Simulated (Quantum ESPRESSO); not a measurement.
```yaml
crystal:
  lattice:
    - [4.69547, 0.00000, 0.00000]
    - [0.00000, 5.24437, 0.00000]
    - [0.00000, 0.00000, 4.69547]
  atoms:
    - { symbol: Rb, position: [0.00000, 0.00000, 0.00000] }
    - { symbol: Hg, position: [0.50000, 0.50000, 0.50000] }
    - { symbol: Cl, position: [0.50000, 0.00000, 0.50000] }
    - { symbol: F, position: [0.00000, 0.50000, 0.50000] }
    - { symbol: F, position: [0.50000, 0.50000, 0.00000] }
```
The cell was made here from a computed Materials Project entry: one of 3 F replaced by Cl, cell and atoms relaxed (PBE without dispersion, pw.x of a modified build of Quantum ESPRESSO, symmetry kept). The parent is RbHgF3 in Pm-3m; whether this form has been observed was not checked. The swapped cell is a model, not a known phase. Stability against distortions was not tested.

A lattice sum over point charges, one formal value an element (Rb +1, Hg +2, F -1, Cl -1), with no Sternheimer factor, costs far less than a self-consistent run. Taken along the main axis of each site's self-consistent tensor, it gives:

```csv
site,"V along that axis, point charges (a.u.)"
Rb (atom 1),0.001
Hg (atom 2),0.013
Cl (atom 3),0.035
"F (atoms 4, 5)",0.066
```

Question: How do the values of a PBE PAW density (pw.x of Quantum ESPRESSO, JTH datasets) with the all-electron reconstruction of Petrilli and co-workers compare?

Answer: 
```tsv
site	Vzz, PAW (a.u.)	PAW over point charges
Rb	0.141	–
Hg	-0.159	-12
Cl	1.729	49
F	1.428	22
```
Along that axis the sign differs on Hg.  Cores are frozen. Against all-electron runs on small test molecules, this scheme's |Vzz| missed by −3 to −9 % on Cl, −6 to +4 % (−29 % in KF) on F. Rb, Hg had no test against all-electron runs. Spin–orbit coupling is left out, a limit on Hg.
